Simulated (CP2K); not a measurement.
CP2K 2026.2, DFT, PBE, Gaussian and plane waves, DZVP-MOLOPT bases, GTH-PBE potentials: HgTe, atoms displaced (from the phase in space group 154, mp-1071269) (Te3Hg3), 6 atoms. Basis and mesh were picked for this test and aren't claimed converged.

- cell = 4.66, 4.66, 10.41 Å; 90, 90, 120°
- distance to the nearest atom = 2.62 to 2.73 Å
- task = scf
- basis = Te=DZVP-MOLOPT-SR-GTH-q6 Hg=DZVP-MOLOPT-SR-GTH-q12
- GLOBAL/RUN_TYPE = ENERGY_FORCE
- GLOBAL/PRINT_LEVEL = LOW
- QS/METHOD = GPW
- QS/EPS_DEFAULT = 1e-12
- MGRID/CUTOFF = 400 Ry
- MGRID/REL_CUTOFF = 50 Ry
- SCF/SCF_GUESS = ATOMIC
- SCF/EPS_SCF = 1e-06
- SCF/MAX_SCF = 150
- SCF/DIAGONALIZATION/ALGORITHM = STANDARD
- SCF/ADDED_MOS = 6
- SCF/SMEAR/METHOD = FERMI_DIRAC
- SCF/SMEAR/ELECTRONIC_TEMPERATURE = [K] 300
- KPOINTS/SCHEME = MONKHORST-PACK 4 4 2
- KPOINTS/GAMMA_CENTERED = T
- GLOBAL/PREFERRED_DIAG_LIBRARY = ELPA (default)
- MGRID/NGRIDS = 4 (default)
- basis functions = 114

Settings of this run: SCF/MIXING/METHOD = KERKER_MIXING, SCF/MIXING/ALPHA = 0.4, SCF/MIXING/NBUFFER = 8, SCF/MIXING/NSKIP = 0, SCF/MIXING/BETA = 0.5; 2 ranks.

```
step        method  convergence  change of energy (Ha)
----  ------------  -----------  ---------------------
1      NoMix/Diag.   0.81612518              -1.48E+02
2     Kerker/Diag.   0.07932712              -8.61E-01
3     Kerker/Diag.   0.01853266               8.61E-01
4     Kerker/Diag.   0.00528839               1.96E-01
5     Kerker/Diag.   0.00172779               5.47E-02
6     Kerker/Diag.   0.00089384               1.82E-02
7     Kerker/Diag.   0.00052339               7.65E-03
8     Kerker/Diag.   0.00031287               3.98E-03
9     Kerker/Diag.   0.00020563               2.37E-03
10    Kerker/Diag.   0.00013343               1.50E-03
11    Kerker/Diag.   0.00008602               9.69E-04
12    Kerker/Diag.   0.00005547               6.30E-04
13    Kerker/Diag.   0.00003580               4.09E-04
14    Kerker/Diag.   0.00002311               2.65E-04
15    Kerker/Diag.   0.00001493               1.72E-04
16    Kerker/Diag.   0.00000966               1.11E-04
17    Kerker/Diag.   0.00000626               7.14E-05
18    Kerker/Diag.   0.00000406               4.60E-05
19    Kerker/Diag.   0.00000264               2.96E-05
20    Kerker/Diag.   0.00000172               1.90E-05
21    Kerker/Diag.   0.00000112               1.23E-05
22    Kerker/Diag.   0.00000073               7.88E-06
```

It converged after 22 SCF steps.

### Question
The cycle is slow. Which setting should be changed?

### Answer
This is not unique; one that fits is SCF/MIXING/METHOD = BROYDEN_MIXING (11 SCF steps) or SCF/MIXING/METHOD = PULAY_MIXING (11 SCF steps), all else kept. The first change moves the result by: energy under 0.001 meV/atom, forces (largest component) 0.0013 meV/Å. Counts are of single runs.
